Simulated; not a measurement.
Isomers of C3H4N2, B3LYP-D3(BJ)/def2-TZVP minima from an xTB search, which can miss the lowest.
Isomer 1, SMILES c1c[nH]cn1 (charge 0, multiplicity 1, Z-matrix in Å and degrees):
```
N
H 1 1.0051
C 1 1.3628 2 126.48
N 3 1.3104 1 111.39 2 -180.00
C 4 1.3752 3 105.67 1 0.00
C 5 1.3678 4 110.44 3 0.00
H 6 1.0754 5 132.56 4 180.00
H 5 1.0771 6 128.01 7 0.00
H 3 1.0780 4 126.10 5 180.00
```
Isomer 2, SMILES c1cn[nH]c1 (charge 0, multiplicity 1):
```
atom    x (Å)    y (Å)    z (Å)
----  -------  -------  -------
C     -0.8179   0.5954  -0.0790
C     -0.9202  -0.8103  -0.0286
N      0.2712  -1.3865   0.0746
N      1.1382  -0.3595   0.0908
C      0.5332   0.8483   0.0011
H     -1.6108   1.3177  -0.1615
H     -1.8077  -1.4213  -0.0630
H      2.1215  -0.5519   0.1644
H      1.0925   1.7682   0.0011
```

Frozen-core correlation. MP2 and its Hartree–Fock in cc-pVQZ are density fitted.

Programs: an electronic-structure code.

The energy of isomer 2 above isomer 1 is E(isomer 2) − E(isomer 1). Total energies (hartree):

| level | isomer 2 | isomer 1 |
|---|---|---|
| HF/cc-pVTZ | -224.8733366 | -224.8947261 |
| MP2/cc-pVTZ | -225.7598300 | -225.7760196 |
| HF/cc-pVQZ | -224.8886030 | -224.9101341 |
| MP2/cc-pVQZ | -225.8324483 | -225.8487087 |
| CCSD(T)/cc-pVTZ | -225.8149137 | -225.8320561 |

Question: Work out the energy of isomer 2 above isomer 1 at the basis-set limit: extrapolate the MP2 correlation part as X⁻³, take Hartree–Fock from the larger set, and add the CCSD(T) − MP2 difference of cc-pVTZ.

Answer: 
1. Differences (1 hartree = 627.509 kcal/mol): HF/cc-pVTZ 13.422; MP2/cc-pVTZ 10.159; HF/cc-pVQZ 13.511; MP2/cc-pVQZ 10.204; CCSD(T)/cc-pVTZ 10.757.
2. Correlation parts, MP2 less HF: -3.263 in cc-pVTZ (X = 3), -3.307 in cc-pVQZ (X = 4).
3. Limit (4³·(-3.307) − 3³·(-3.263))/(4³ − 3³) = -3.340; with HF/cc-pVQZ it gives 10.171.
4. CCSD(T) less MP2 in cc-pVTZ: 0.598.
Result: 10.77 kcal/mol, against 10.16 at MP2/cc-pVTZ. It is an estimate of this method's limit, not of the exact value.
